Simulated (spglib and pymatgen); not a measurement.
```
CELL_PARAMETERS angstrom
      5.77701     0.00000     0.00000
      0.00000     8.14071     0.00000
      0.00000     0.00000     5.76053
ATOMIC_POSITIONS crystal
  Sr 0.52440 0.25000 0.50522
  Sr 0.47560 0.75000 0.49478
  Sr 0.97560 0.75000 0.00522
  Sr 0.02440 0.25000 0.99478
  Hf 0.00000 0.00000 0.50000
  Hf 0.50000 0.00000 0.00000
  Hf 0.50000 0.50000 0.00000
  Hf 0.00000 0.50000 0.50000
  O  0.28071 0.46524 0.71931
  O  0.71929 0.53476 0.28069
  O  0.21929 0.53476 0.21931
  O  0.78071 0.46524 0.78069
  O  0.78071 0.03476 0.78069
  O  0.21929 0.96524 0.21931
  O  0.71929 0.96524 0.28069
  O  0.28071 0.03476 0.71931
  O  0.98661 0.25000 0.43366
  O  0.01339 0.75000 0.56634
  O  0.51339 0.75000 0.93366
  O  0.48661 0.25000 0.06634
```

Q: Write the same structure as an XYZ file.

A: 
```xyz
20
Lattice="5.7770 0.0000 0.0000 0.0000 8.1407 0.0000 0.0000 0.0000 5.7605" Properties=species:S:1:pos:R:3 pbc="T T T"
Sr     3.0295     2.0352     2.9103
Sr     2.7475     6.1055     2.8502
Sr     5.6361     6.1055     0.0301
Sr     0.1410     2.0352     5.7305
Hf     0.0000     0.0000     2.8803
Hf     2.8885     0.0000     0.0000
Hf     2.8885     4.0704     0.0000
Hf     0.0000     4.0704     2.8803
O      1.6217     3.7874     4.1436
O      4.1553     4.3533     1.6169
O      1.2668     4.3533     1.2633
O      4.5102     3.7874     4.4972
O      4.5102     0.2830     4.4972
O      1.2668     7.8577     1.2633
O      4.1553     7.8577     1.6169
O      1.6217     0.2830     4.1436
O      5.6997     2.0352     2.4981
O      0.0774     6.1055     3.2624
O      2.9659     6.1055     5.3784
O      2.8112     2.0352     0.3822
```

The structure is the DFT-relaxed one (GGA, GGA+U or r2SCAN) of Materials Project entry mp-3378. (spglib and pymatgen; tolerance 0.01 Å.)
